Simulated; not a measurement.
# S on Ni(100): change of the work function, part 2 of 5

Aim: the work function of Ni(100) at several coverages of S (hollow site), and the dipole that each adsorbate carries.

Plane-wave DFT, PBE, built-in PAW (the session's first sound run).

So far, work function, upper face (eV): step 2 (the clean slab) 4.88.

## 3. The covered slab, k-mesh 6×6×1, coverage 0.25 ML

System of this step: Ni16S (S/Ni(100)). The cell holds 17 atoms: 16 Ni and 1 S. Cell: a = 4.978 Å, b = 4.978 Å, c = 24.874 Å, α = 90.0°, β = 90.0°, γ = 90.0°. Vacuum lies along c.

The clean slab as it ended is repeated in the plane and the adsorbate is set on one face; the cell's size fixes the coverage, and the k-mesh shrinks with it to keep the sampling density about even. Adsorbate and upper layers relax, since the dipole depends on the height.

File input.yaml:

```yaml
crystal:
  lattice:
    - [4.9780317396, 0.0, 0.0]
    - [0.0, 4.9780317396, 0.0]
    - [0.0, 0.0, 24.8739185751]
  atoms:
    - { symbol: Ni, position: [0.25, 0.25, 0.3618247753], spin: 0.76 }
    - { symbol: Ni, position: [0.0, 0.0, 0.4325816203], spin: 0.69 }
    - { symbol: Ni, position: [0.25, 0.25, 0.5042288943], spin: 0.7 }
    - { symbol: Ni, position: [0.0, 0.0, 0.5723111362], spin: 0.76 }
    - { symbol: Ni, position: [0.25, 0.75, 0.3618247753], spin: 0.76 }
    - { symbol: Ni, position: [0.0, 0.5, 0.4325816203], spin: 0.69 }
    - { symbol: Ni, position: [0.25, 0.75, 0.5042288943], spin: 0.7 }
    - { symbol: Ni, position: [0.0, 0.5, 0.5723111362], spin: 0.76 }
    - { symbol: Ni, position: [0.75, 0.25, 0.3618247753], spin: 0.76 }
    - { symbol: Ni, position: [0.5, 0.0, 0.4325816203], spin: 0.69 }
    - { symbol: Ni, position: [0.75, 0.25, 0.5042288943], spin: 0.7 }
    - { symbol: Ni, position: [0.5, 0.0, 0.5723111362], spin: 0.76 }
    - { symbol: Ni, position: [0.75, 0.75, 0.3618247753], spin: 0.76 }
    - { symbol: Ni, position: [0.5, 0.5, 0.4325816203], spin: 0.69 }
    - { symbol: Ni, position: [0.75, 0.75, 0.5042288943], spin: 0.7 }
    - { symbol: Ni, position: [0.5, 0.5, 0.5723111362], spin: 0.76 }
    - { symbol: S, position: [0.25, 0.25, 0.6381752247] }
magnetization:
  spin_polarized: true
kpoints:
  mp_grid: { grid: [6, 6, 1] }
hamiltonian:
  xc: pbe
scf:
  occupations: { method: fermi_dirac, width: 0.1 }
  convergence: { dr2_threshold: 1.0e-08 }
efield:
  axis: 3
  dipole_correction: true
  ramp_position: 0.97
  ramp_width: 0.06
relax:
  f_tol: 0.02
  max_steps: 60
  constraints: [{ sites: [0, 1, 4, 5, 8, 9, 12, 13] }]
output:
  bader: true
  dos: { projected: true, e_range: [-8, 4] }
  write_potential: true
  write_density: true
  volumetric_format: npy
  elf: true
```

Command:

```console
dft run input.yaml --threads 4 --pin off --max-ram 12288MiB --backend cpu --events-out ev --progress --plain --runs-dir out
```

Numbers of over 12 decimals in the logs are rounded to 6 here.

The program printed:

```text
[...]
Crystal: 17 atoms, lattice volume = 616.396 Å³
Basis set: ecut = 420 eV, 12111 PW (Γ), exchange–correlation on 72×72×360 points (8 copies of the dense FFT grid, shifted against one another)
Bands: 184, of which v1, the nominal top of the filled ones, is band 147 counted from 1 (146 counted from 0)
Symmetry: 8 space group operations
k-points: 10 of 36
[...]
Starting moments: Σ|m| = 11.64 μB on 16 of 17 sites
[...]
SCF iter   1: F=—  HF=-94317.331057 eV  |F-HF|=—  |Δ(HF+E_count)|=         —  Δρ=2.25e-2 (↑1.26e-2 ↓2.25e-2)  dr2=1.55e1  dr2_m=7.92e-1  M=12.034 μB ∫|m|=12.553 μB  β_m=1.00  ethr=3.10e-3  p=-0.000 e·Å  D=-2.65e-6 V/Å  ΔV_dip=0.00 eV  dr2_dipole=5.20e-2  V_vac-E_F(+/−)=7.08/7.08 eV  ⟨swp⟩=12.3  Hψ=20632  notcnv=0  defer=183
[...]
SCF iter  18: F=-94333.366904 eV  HF=-94333.366904 eV  |F-HF|=2.87e-9  |Δ(HF+E_count)|=   2.56e-9  Δρ=3.79e-7 (↑8.06e-8 ↓3.79e-7)  dr2=2.67e-9  dr2_m=1.43e-10  M=10.768 μB ∫|m|=12.168 μB  ethr=1.00e-12  p=-0.078 e·Å  D=-2.30e-2 V/Å  ΔV_dip=0.57 eV  dr2_dipole=5.29e-10  V_vac-E_F(+/−)=5.47/4.89 eV  ⟨swp⟩=14.9  Hψ=27601  notcnv=0
SCF 1 converged in 18 iterations: F = -94333.366904 eV  dr2 = 2.67e-9
[...]
relax step   1: F+E_penalty+E_count = -94333.36690425 eV  Δ(F+E_penalty+E_count) = +0.000e0 eV  max|allowed force component| = 2.483e0 eV/Å  Δτ_max = 0.0000 Å  (18 SCF iters, accepted)
[...]
SCF iter  15: F=-94333.662398 eV  HF=-94333.662398 eV  |F-HF|=2.76e-10  |Δ(HF+E_count)|=   1.44e-9  Δρ=2.64e-7 (↑1.84e-7 ↓2.64e-7)  dr2=8.83e-10  dr2_m=9.50e-11  M=10.432 μB ∫|m|=11.777 μB  ethr=1.00e-12  p=-0.060 e·Å  D=-1.77e-2 V/Å  ΔV_dip=0.44 eV  dr2_dipole=9.73e-11  V_vac-E_F(+/−)=5.33/4.89 eV  ⟨swp⟩=11.6  Hψ=25493  notcnv=0
SCF 2 converged in 15 iterations: F = -94333.662398 eV  dr2 = 8.83e-10
relax step   2: F+E_penalty+E_count = -94333.66239760 eV  Δ(F+E_penalty+E_count) = -2.955e-1 eV  max|allowed force component| = 1.646e0 eV/Å  Δτ_max = 0.1282 Å  (15 SCF iters, accepted)
SCF iter   1: F=—  HF=-94333.879031 eV  |F-HF|=—  |Δ(HF+E_count)|=         —  Δρ=6.34e-3 (↑6.34e-3 ↓5.60e-3)  dr2=2.00e-1  dr2_m=1.66e-1  M=9.754 μB ∫|m|=11.076 μB  β_m=1.00  ethr=6.08e-4  p=-0.060 e·Å  D=-1.77e-2 V/Å  ΔV_dip=0.44 eV  dr2_dipole=4.87e-2  V_vac-E_F(+/−)=5.31/4.87 eV  ⟨swp⟩=4.8  Hψ=9509  notcnv=0  defer=383
[...]
SCF iter  14: F=-94333.860973 eV  HF=-94333.860973 eV  |F-HF|=4.63e-9  |Δ(HF+E_count)|=   5.60e-9  Δρ=5.49e-7 (↑1.41e-7 ↓5.49e-7)  dr2=5.44e-9  dr2_m=2.80e-10  M=9.684 μB ∫|m|=10.925 μB  ethr=1.00e-12  p=-0.037 e·Å  D=-1.08e-2 V/Å  ΔV_dip=0.27 eV  dr2_dipole=1.04e-9  V_vac-E_F(+/−)=5.16/4.89 eV  ⟨swp⟩=11.7  Hψ=24865  notcnv=0
SCF 3 converged in 14 iterations: F = -94333.860973 eV  dr2 = 5.44e-9
relax step   3: F+E_penalty+E_count = -94333.86097300 eV  Δ(F+E_penalty+E_count) = -1.986e-1 eV  max|allowed force component| = 1.672e-1 eV/Å  Δτ_max = 0.1938 Å  (14 SCF iters, accepted)
[...]
relax step   4: F+E_penalty+E_count = -94333.86727617 eV  Δ(F+E_penalty+E_count) = -6.303e-3 eV  max|allowed force component| = 3.960e-2 eV/Å  Δτ_max = 0.0116 Å  (16 SCF iters, accepted)
SCF iter   1: F=—  HF=-94333.867456 eV  |F-HF|=—  |Δ(HF+E_count)|=         —  Δρ=1.82e-4 (↑1.24e-4 ↓1.82e-4)  dr2=2.52e-4  dr2_m=5.96e-5  M=9.691 μB ∫|m|=10.936 μB  β_m=1.00  ethr=2.22e-6  p=-0.038 e·Å  D=-1.12e-2 V/Å  ΔV_dip=0.28 eV  dr2_dipole=2.29e-6  V_vac-E_F(+/−)=5.17/4.89 eV  ⟨swp⟩=2.1  Hψ=6429  notcnv=0  defer=251
[...]
SCF iter  13: F=-94333.867500 eV  HF=-94333.867500 eV  |F-HF|=7.48e-9  |Δ(HF+E_count)|=  9.90e-10  Δρ=5.36e-7 (↑1.16e-7 ↓5.36e-7)  dr2=6.21e-9  dr2_m=2.95e-10  M=9.689 μB ∫|m|=10.934 μB  ethr=1.25e-12  p=-0.038 e·Å  D=-1.12e-2 V/Å  ΔV_dip=0.28 eV  dr2_dipole=1.31e-9  V_vac-E_F(+/−)=5.17/4.89 eV  ⟨swp⟩=9.1  Hψ=21394  notcnv=0
SCF 5 converged in 13 iterations: F = -94333.867500 eV  dr2 = 6.21e-9
relax step   5: F+E_penalty+E_count = -94333.86750023 eV  Δ(F+E_penalty+E_count) = -2.241e-4 eV  max|allowed force component| = 8.537e-3 eV/Å  Δτ_max = 0.0041 Å  (13 SCF iters, accepted)
NSCF: frozen V_eff on 10 k-points
[...]
SCF converged after 13 iterations
Magnetization: 9.6892 μB (151.8446 up, 142.1554 down)
Absolute magnetization: 10.9436 μB (∫|ρ↑−ρ↓|, with the PAW one-centre terms)
[...]
Per-site moments (μB) at R_I (Å): [(0.799439, 1.026719), (0.697937, 1.018167), (0.771567, 1.018167), (0.425068, 0.903437), (0.744488, 1.026719), (0.697937, 1.018167), (0.676159, 1.023110), (0.425068, 0.903437), (0.744488, 1.026719), (0.697937, 1.018167), (0.676159, 1.023110), (0.425068, 0.903437), (0.775544, 1.026719), (0.697937, 1.018167), (0.500714, 1.014981), (0.425068, 0.903437), (0.027089, 0.903437)]
Free energy (F): -94333.867500 eV
[...]
Internal energy: -94332.938050 eV  (E = F + TS)
E sigma→0 (E₀):  -94333.402775 eV
Entropy (-TS):   -0.929450 eV (-54.674 meV/atom)
Fermi energy:    1.918665 eV
Dipole field:    D = -0.011200 V/Å  (p = -0.038153 e·Å, saw-weighted, corrected)
Work function:   Φ+ = 5.1689 eV   Φ− = 4.8903 eV
[...]
--- Forces (eV/Å), atoms counted from 1 ---
  atom   1  Ni     0.00000000     0.00000000     0.31794808
  atom   2  Ni    -0.02393667    -0.02393667    -0.32896968
  atom   3  Ni    -0.00000000     0.00000000     0.00641099
  atom   4  Ni    -0.00068076    -0.00068076     0.00124446
  atom   5  Ni    -0.00000000     0.00000000     0.34597605
  atom   6  Ni    -0.02393667     0.02393667    -0.32896968
  atom   7  Ni    -0.00000000     0.00000000     0.00240998
  atom   8  Ni    -0.00068076     0.00068076     0.00124446
  atom   9  Ni     0.00000000     0.00000000     0.34597605
  atom  10  Ni     0.02393667    -0.02393667    -0.32896968
  atom  11  Ni    -0.00000000     0.00000000     0.00240998
  atom  12  Ni     0.00068076    -0.00068076     0.00124446
  atom  13  Ni     0.00000000     0.00000000     0.30348755
  atom  14  Ni     0.02393667     0.02393667    -0.32896968
  atom  15  Ni    -0.00000000     0.00000000    -0.00853694
  atom  16  Ni     0.00068076     0.00068076     0.00124446
  atom  17  S     -0.00000000     0.00000000    -0.00514009
  max |Σ_I F_I| component: 4.08e-5 eV/Å
--- Band table (eV; the first three rows and the last of 20) ---
  k-point 0 ↑: bands = [... 143 lower, 1.4244, 1.4729, 1.4907, 1.5053, 1.6895, 1.6895, 1.7267, 1.7631, ... 33 higher]
  k-point 1 ↑: bands = [... 143 lower, 1.3403, 1.3558, 1.3567, 1.4195, 1.5111, 1.6023, 1.6118, 1.8154, ... 33 higher]
  k-point 2 ↑: bands = [... 143 lower, 1.2799, 1.3071, 1.3249, 1.3424, 1.4024, 1.4161, 1.4241, 1.5733, ... 33 higher]
  k-point 9 ↓: bands = [... 143 lower, 1.6650, 1.6925, 1.9288, 1.9288, 2.1245, 2.1690, 2.2032, 2.2032, ... 33 higher]
--- Relaxed structure (5 steps of the walk, 5 accepted, 0 SCFs on fresh bases) ---
  F+E_penalty+E_count = -94333.86750023 eV   max|allowed force component| = 8.537e-3 eV/Å
  atoms:
    - { symbol: Ni, position: [0.25, 0.25, 0.361825] }
    - { symbol: Ni, position: [0.0, 0.0, 0.432582] }
    - { symbol: Ni, position: [0.25, 0.25, 0.502155] }
    - { symbol: Ni, position: [-0.00273968, -0.00273968, 0.574193] }
    - { symbol: Ni, position: [0.25, 0.750000, 0.361825] }
    - { symbol: Ni, position: [0.0, 0.5, 0.432582] }
    - { symbol: Ni, position: [0.25, 0.750000, 0.503939] }
    - { symbol: Ni, position: [-0.00273968, 0.502740, 0.574193] }
    - { symbol: Ni, position: [0.750000, 0.25, 0.361825] }
    - { symbol: Ni, position: [0.5, 0.0, 0.432582] }
    - { symbol: Ni, position: [0.750000, 0.25, 0.503939] }
    - { symbol: Ni, position: [0.502740, -0.00273968, 0.574193] }
    - { symbol: Ni, position: [0.750000, 0.750000, 0.361825] }
    - { symbol: Ni, position: [0.5, 0.5, 0.432582] }
    - { symbol: Ni, position: [0.750000, 0.750000, 0.504279] }
    - { symbol: Ni, position: [0.502740, 0.502740, 0.574193] }
    - { symbol: S, position: [0.25, 0.25, 0.625535] }
--- Bader charges: 17 sites ---
  site symbol  charge [e]  shift [e]    m [muB]
     0     Ni     -0.0153     0.0000     0.7672
     1     Ni      0.0181     0.0001     0.6589
     2     Ni      0.0613     0.0003     0.7372
     3     Ni      0.1125     0.0001     0.4031
     4     Ni     -0.0154     0.0001     0.7037
     5     Ni      0.0181     0.0001     0.6589
     6     Ni      0.0187     0.0002     0.6424
     7     Ni      0.1125     0.0001     0.4031
     8     Ni     -0.0154     0.0001     0.7037
     9     Ni      0.0181     0.0001     0.6589
    10     Ni      0.0187     0.0002     0.6424
    11     Ni      0.1126     0.0001     0.4031
    12     Ni     -0.0158     0.0001     0.7349
    13     Ni      0.0181     0.0001     0.6589
    14     Ni     -0.0541     0.0004     0.4709
    15     Ni      0.1126     0.0001     0.4031
    16      S     -0.5054     0.0001     0.0391
  estimated error of the sums over rays = 5.6e-4 e
```

Wall time 10 min (4 threads of Arm Neoverse V2, shared host); peak memory 3.7 GiB; 39 min of CPU time.

The steps of the relaxation:

```
step  energy less that of the first step (eV)  largest force component (eV/Å)
   1                                   0.0000                          2.4829
   2                                  -0.2955                          1.6455
   3                                  -0.4941                          0.1672
   4                                  -0.5004                          0.0396
   5                                  -0.5006                          0.0085
```

Forces are held to the 8 operations that the run works with; a distortion that breaks them can't arise in this run.

The atoms that moved most (Å):

```
atom      dx      dy      dz  length
 S17   0.000   0.000  -0.314   0.314
 Ni3   0.000   0.000  -0.052   0.052
Ni16   0.014   0.014   0.047   0.051
Ni12   0.014  -0.014   0.047   0.051
 Ni8  -0.014   0.014   0.047   0.051
 Ni4  -0.014  -0.014   0.047   0.051
 Ni7   0.000   0.000  -0.007   0.007
Ni11   0.000   0.000  -0.007   0.007
```

Final coordinates:

```
Ni S
1.0
     4.97803    0.00000    0.00000
     0.00000    4.97803    0.00000
     0.00000    0.00000   24.87392
Ni S
16 1
Direct
  0.25000 0.25000 0.36182
  0.00000 0.00000 0.43258
  0.25000 0.25000 0.50215
  0.99726 0.99726 0.57419
  0.25000 0.75000 0.36182
  0.00000 0.50000 0.43258
  0.25000 0.75000 0.50394
  0.99726 0.50274 0.57419
  0.75000 0.25000 0.36182
  0.50000 0.00000 0.43258
  0.75000 0.25000 0.50394
  0.50274 0.99726 0.57419
  0.75000 0.75000 0.36182
  0.50000 0.50000 0.43258
  0.75000 0.75000 0.50428
  0.50274 0.50274 0.57419
  0.25000 0.25000 0.62553
```

This step gave:

* energy at zero smearing: -94333.4028 eV
* total moment: 9.689 μB
* work function, upper face: 5.169 eV
* work function, lower face: 4.890 eV
* dipole along the normal: -0.03815 e·Å
* step between the vacuum levels: 0.2786 eV

Running mean over 1.76 Å of the planar mean; the ramp of the sawtooth is left out. Electron's electrostatic potential energy less the Fermi level against z:

```
z (Å)  electron's electrostatic potential energy less the Fermi level (eV)
  3.5                                                                 4.89
  4.0                                                                 4.89
  4.5                                                                 4.89
  5.0                                                                 4.89
  5.5                                                                 4.88
  6.0                                                                 4.85
  6.5                                                                 4.75
  7.0                                                                 4.39
  7.5                                                                 2.94
  8.0                                                                -1.70
  8.5                                                                -7.37
  9.0                                                                -9.87
  9.5                                                                -10.2
 10.0                                                                -10.3
 10.5                                                                -10.3
 11.0                                                                -10.3
 11.5                                                                -10.3
 12.0                                                                -10.3
 12.5                                                                -10.3
 13.0                                                                -10.3
 13.5                                                                -10.4
 14.0                                                                -10.5
 14.5                                                                -10.4
 15.0                                                                -7.34
 15.5                                                                -2.09
 16.0                                                                 1.42
 16.5                                                                 3.28
 17.0                                                                 4.57
 17.5                                                                 5.04
 18.0                                                                 5.14
 18.5                                                                 5.16
 19.0                                                                 5.17
 19.5                                                                 5.17
 20.0                                                                 5.17
 20.5                                                                 5.17
 21.0                                                                 5.17
 21.5                                                                 5.17
```

The density of states has structure finer than the step of the table below, so its rows give means over 0.25 eV, whole bins alone (the curve runs from -8 to 1.98 eV). Peaks (eV: height): total -2.950: 57.1, -2.260: 57.2, -2.200: 58.9, -1.620: 61.0, -1.440: 62.1, -0.840: 61.2, -0.600: 61.2; up -3.370: 34.9, -2.260: 37.9, -2.200: 43.5, -1.920: 34.0, -1.620: 35.1, -0.840: 35.1, -0.600: 41.4; down -2.440: 38.2, -1.560: 38.1, -1.440: 41.7, -1.050: 31.2, -0.960: 31.7, -0.030: 38.6, 0.210: 33.7.

Table of density of states by energy, zero at the Fermi level; means over each step; values in states/eV a cell:

```
energy (eV)  total     up   down
      -7.75   1.17  0.587  0.583
      -7.50   1.14  0.577  0.568
      -7.25   1.23  0.622  0.612
      -7.00   1.14  0.576  0.562
      -6.75   1.30  0.657  0.643
      -6.50   2.91   1.48   1.42
      -6.25   3.49   1.76   1.73
      -6.00   2.96   1.63   1.33
      -5.75   3.53   1.76   1.77
      -5.50   5.38   3.16   2.22
      -5.25   6.51   3.35   3.16
      -5.00   8.89   4.62   4.28
      -4.75   7.78   4.14   3.64
      -4.50   10.0   6.54   3.47
      -4.25   12.1   7.91   4.23
      -4.00   14.7   8.01   6.70
      -3.75   23.2   17.1   6.06
      -3.50   21.0   14.4   6.60
      -3.25   29.9   13.7   16.2
      -3.00   32.4   18.0   14.4
      -2.75   27.1   15.1   12.0
      -2.50   31.6   16.0   15.7
      -2.25   47.3   31.5   15.8
      -2.00   34.9   20.2   14.6
      -1.75   40.2   20.4   19.9
      -1.50   45.5   21.7   23.8
      -1.25   45.8   26.5   19.4
      -1.00   52.8   28.0   24.8
      -0.75   55.8   32.0   23.8
      -0.50   42.1   18.8   23.3
      -0.25   31.5   6.55   25.0
       0.00   28.1   4.45   23.7
       0.25   23.8   2.77   21.1
       0.50   11.1   3.03   8.11
       0.75   5.14   2.19   2.96
       1.00   6.41   2.91   3.50
       1.25   5.70   3.61   2.09
       1.50   6.98   2.76   4.22
       1.75   5.17   1.99   3.18
```

Projected DOS per atom over height of the atomic layer and energy from the Fermi level. Layers: Ni4 Ni4 Ni4 Ni4 S from below.

Values in states/eV, 22 rows by 5 columns, each cell a mean:
```
0.23 0.29 0.22 0.23 0.25
0.28 0.30 0.28 0.29 0.35
0.29 0.27 0.29 0.32 0.34
1.12 1.01 0.96 0.81 0.60
2.10 1.65 1.73 1.65 0.60
2.93 2.29 2.60 2.81 0.38
4.00 2.71 2.40 3.54 0.29
3.27 2.47 2.54 2.95 0.30
2.60 1.83 1.99 2.54 0.34
2.39 2.65 2.48 2.36 0.48
1.45 1.78 1.90 1.71 0.55
1.17 1.92 2.00 1.23 0.48
0.88 1.81 1.59 0.80 0.39
0.52 1.15 0.98 0.43 0.55
0.34 0.60 0.60 0.35 1.42
0.15 0.24 0.30 0.54 2.59
0.13 0.24 0.24 0.35 1.32
0.11 0.19 0.18 0.19 0.45
0.14 0.19 0.20 0.17 0.30
0.03 0.10 0.11 0.04 0.05
0.03 0.11 0.12 0.04 0.04
0.03 0.11 0.11 0.02 0.03
```
Columns: height of the atomic layer (Å) from 9 to 15.6 (not evenly spaced); rows upwards: energy from the Fermi level (eV) from -7.96 to 1.95.

Projected DOS per atom, spin up over height of the atomic layer and energy from the Fermi level. Layers: Ni4 Ni4 Ni4 Ni4 S from below.

Values in states/eV, 22 rows by 5 columns, each cell a mean:
```
0.08 0.09 0.07 0.08 0.08
0.14 0.17 0.14 0.15 0.20
0.10 0.10 0.11 0.13 0.13
0.14 0.12 0.13 0.17 0.22
0.21 0.21 0.26 0.45 0.42
1.13 1.16 1.34 1.32 0.23
2.29 1.53 1.37 1.87 0.16
1.74 1.26 1.24 1.57 0.13
1.74 0.83 0.89 1.28 0.18
1.47 1.64 1.56 1.41 0.21
0.99 1.04 1.11 0.94 0.29
0.63 0.81 0.93 0.68 0.25
0.64 1.30 1.15 0.54 0.23
0.30 0.71 0.58 0.23 0.21
0.21 0.41 0.38 0.19 0.63
0.08 0.14 0.18 0.27 1.24
0.07 0.13 0.13 0.21 0.77
0.06 0.10 0.09 0.10 0.24
0.07 0.10 0.10 0.09 0.16
0.01 0.05 0.06 0.02 0.03
0.01 0.06 0.06 0.02 0.02
0.01 0.06 0.05 0.01 0.01
```
Columns: height of the atomic layer (Å) from 9 to 15.6 (not evenly spaced); rows upwards: energy from the Fermi level (eV) from -7.96 to 1.95.

Projected DOS per atom, spin down over height of the atomic layer and energy from the Fermi level. Layers: Ni4 Ni4 Ni4 Ni4 S from below.

Ten even steps from '0' (0.01 states/eV) to '9' (1.89 states/eV), each cell a mean:
```
01000
00000
00001
54431
97760
95670
96580
86670
45560
45451
23441
25521
12210
12211
00104
00017
00002
00001
00000
00000
00000
00000
```
Columns: height of the atomic layer (Å) from 9 to 15.6 (not evenly spaced); rows upwards: energy from the Fermi level (eV) from -7.96 to 1.95.

Site moment by atom:

```
atom  site moment (μB)
 Ni1             0.799
 Ni2             0.698
 Ni3             0.772
 Ni4             0.425
 Ni5             0.744
 Ni6             0.698
 Ni7             0.676
 Ni8             0.425
 Ni9             0.744
Ni10             0.698
Ni11             0.676
Ni12             0.425
Ni13             0.776
Ni14             0.698
Ni15             0.501
Ni16             0.425
 S17             0.027
```

Spin density in the ca plane at fractional y = 0.250, with atoms of Ni and S within 0.2 Å of it.

Values in e/Å³, 7 rows by 16 columns, each cell a mean:
```
0.0 0.0 0.1 0.0 0.0 0.1 0.0 0.0 0.0 0.0 0.0 0.0 0.0 0.0 0.0 0.0
0.0 0.1 1.1 0.0 0.0 0.8 0.3 0.0 0.0 0.0 0.0 0.0 0.0 0.0 0.0 0.0
0.0 0.0 0.2 0.0 0.0 0.2 0.1 0.0 0.0 0.0 0.0 0.0 0.0 0.0 0.0 0.0
0.0 0.0 0.0 0.0 0.0 0.0 0.0 0.0 0.0 0.0 0.0 0.0 0.0 0.0 0.0 0.0
0.0 0.1 0.5 0.0 0.0 0.5 0.1 0.0 0.0 0.0 0.0 0.0 0.0 0.0 0.0 0.0
0.0 0.1 0.8 0.0 0.0 0.8 0.2 0.0 0.0 0.0 0.0 0.0 0.0 0.0 0.0 0.0
0.0 0.0 0.0 0.0 0.0 0.0 0.0 0.0 0.0 0.0 0.0 0.0 0.0 0.0 0.0 0.0
```
Columns run along c (16.0 Å, from fractional 0.28 to 0.92 of the cell), rows up along a (5.0 Å). Atoms in or near the plane, at fractional coordinates: Ni at (0.36, 0.25), Ni at (0.50, 0.25), Ni at (0.36, 0.75), Ni at (0.50, 0.75), S at (0.63, 0.25).

(Part 2 of 5 ends here.)

[Logs are printed without paths, hosts, clocks, repeated set-up lines and the standing remarks that a program may print on its own settings, such as how far it seeks lower states.]

[Hosts, paths, dates, database ids (printed as entryN), source tags and the programs' standing remarks are cut or masked in the printed files.]

[Maps of the electrostatic potential energy from the program leave out the sawtooth potential of an applied field or a dipole correction, so their vacuum need not be flat; planar profiles and work functions include it.]
